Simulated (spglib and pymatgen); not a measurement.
A powder of V₃Ru is cubic.

Simulated powder pattern, Fe Kα, λ = 1.93735 Å (kinematic, ideal powder, no thermal factors, no anomalous dispersion; the 18 strongest lines at most, above 1 %, up to 2θ = 90°):

```
2θ (°)  I/Imax (%)
------  ----------
32.74           12
37.98          6.3
54.80          100
65.32          5.5
68.62          1.6
81.21           16
```

Problem. What lattice and cell parameters give these lines?

Solution. With 1/d² = (h² + k² + l²)/a², the values of sin²θ stand in the ratios 3 : 4 : 8 : 11 : 12 : 16. Centring F, a = b = c = 5.953 Å, α = β = γ = 90.00°. Lines: 32.74° (111), 37.98° (200), 54.80° (220), 65.32° (311), 68.62° (222), 81.21° (400). The structure behind the pattern has space group Fm-3m (No. 225); the lines alone need not fix it.

Coordinates from mp-865382 of the Materials Project (computed, not measured). (spglib and pymatgen; tolerance 0.01 Å.)
